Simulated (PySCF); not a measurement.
Gas-phase reaction: 2 AlH₃.NH₃ → Al₂H₆ + 4 H + 2 NH

Computed with PySCF and rigid-rotor harmonic-oscillator thermochemistry at 1 bar. † marks an energy on the PBE0/def2-TZVP geometry and frequencies; other levels use their own. MP2 freezes the core. 6-31G* has spherical d functions here. Open shells (unrestricted): H (multiplicity 2), NH (multiplicity 3); the rest are closed-shell singlets. B3LYP is the form with VWN-RPA correlation. Adducts (AlH₃.NH₃) have no counterpoise correction, and HF, PBE, BLYP, B3LYP and PBE0 lack dispersion. AlH₃.NH₃, Al₂H₆: computed as isolated molecules; such fragments, hydroxides, amides, oligomers or adducts are transient or little studied in the gas. MP2 isn't extrapolated to the basis-set limit.

```
level               ΔH°(298 K), kJ
------------------  --------------
B3LYP/6-31G*                  1730
BLYP/def2-TZVP†                [?]
HF/6-31G*                     1197
HF/def2-TZVP†                  [?]
M06-2X/def2-TZVP†             1741
MP2/def2-TZVPP†               1738
PBE/def2-SVP                   [?]
PBE0/def2-TZVP                 [?]
LDA/def2-TZVP†                1992
ωB97M-V/def2-TZVP†            1755
```

Task: What belongs in the gaps?

Result: 
- BLYP/def2-TZVP†, ΔH°(298 K), kJ: 1712
- HF/def2-TZVP†, ΔH°(298 K), kJ: 1218
- PBE/def2-SVP, ΔH°(298 K), kJ: 1759
- PBE0/def2-TZVP, ΔH°(298 K), kJ: 1708
